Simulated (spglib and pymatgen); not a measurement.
## In(BiSe2)3: one structure

The cell below is in an arbitrary setting: basis, origin, orientation and order of atoms are not standard.

```yaml
crystal:
  lattice:
    - [0.00000, 2.39980, 39.05787]
    - [-2.07828, 1.19990, 19.52893]
    - [2.07828, -3.59970, 0.00000]
  atoms:
    - { symbol: Bi, position: [0.91908, 0.44521, 0.79666] }
    - { symbol: Bi, position: [0.81728, 0.34341, 0.69486] }
    - { symbol: Bi, position: [0.41691, 0.94305, 0.29450] }
    - { symbol: In, position: [0.31731, 0.84345, 0.19490] }
    - { symbol: Se, position: [0.61965, 0.14578, 0.49723] }
    - { symbol: Se, position: [0.00608, 0.53221, 0.88366] }
    - { symbol: Se, position: [0.22531, 0.75145, 0.10290] }
    - { symbol: Se, position: [0.72315, 0.24928, 0.60073] }
    - { symbol: Se, position: [0.11728, 0.64341, 0.99486] }
    - { symbol: Se, position: [0.51125, 0.03738, 0.38883] }
```

Determine the space group and list the independent atoms.

Trigonal, point group 3m, Pearson symbol hR10; the primitive cell holds 10 atoms. Sites, in one of the equivalent choices of origin:

Space group R3m, hexagonal axes (No. 160); a = 4.157 Å, b = 4.157 Å, c = 58.587 Å, α = 90.00°, β = 90.00°, γ = 120.00°

```csv
atom,site,symmetry,x,y,z
In,3a,3m,0.0000,0.0000,0.8000
Bi,3a,3m,0.0000,0.0000,0.3000
Bi,3a,3m,0.0000,0.0000,0.7004
Bi,3a,3m,0.0000,0.0000,0.1982
Se,3a,3m,0.0000,0.0000,0.3942
Se,3a,3m,0.0000,0.0000,0.8920
Se,3a,3m,0.0000,0.0000,0.1112
Se,3a,3m,0.0000,0.0000,0.6061
Se,3a,3m,0.0000,0.0000,0.0000
Se,3a,3m,0.0000,0.0000,0.4977
```

Coordinates from mp-1223998 of the Materials Project (computed, not measured). Worked out with spglib and pymatgen to 0.01 Å.
